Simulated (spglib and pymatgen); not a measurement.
Tm₆FeSb₂ structure problem

This cell was written in a non-standard basis with a shifted origin.

```
CELL_PARAMETERS angstrom
      4.03500     6.98883     4.11969
     -4.03500     6.98883     0.00000
      0.00000     0.00000     4.11969
ATOMIC_POSITIONS crystal
  Fe 0.06765 0.96860 0.16996
  Sb 0.73432 0.63526 0.00330
  Sb 0.40099 0.30193 0.33663
  Tm 0.46355 0.96860 0.77406
  Tm 0.06765 0.20540 0.66996
  Tm 0.30445 0.73180 0.43316
  Tm 0.06765 0.57270 0.16996
  Tm 0.67175 0.36450 0.56586
  Tm 0.83085 0.96860 0.90676
```

Reduce this cell to its standard setting and name the space group.

Hexagonal, point group -6m2, Pearson symbol hP9; the primitive cell holds 9 atoms. Sites, in one of the equivalent choices of origin:

Space group P-62m (No. 189); a = b = 8.070 Å, c = 4.120 Å, α = β = 90.00°, γ = 120.00°

| atom | site | symmetry | x | y | z |
|---|---|---|---|---|---|
| Tm | 3f | m2m | 0.0000 | 0.2368 | 0.0000 |
| Tm | 3g | m2m | 0.3959 | 0.3959 | 0.5000 |
| Fe | 1b | -62m | 0.0000 | 0.0000 | 0.5000 |
| Sb | 2c | -6.. | 0.3333 | 0.6667 | 0.0000 |

Coordinates from mp-11204 of the Materials Project (computed, not measured). By spglib and pymatgen, symprec 0.01 Å.
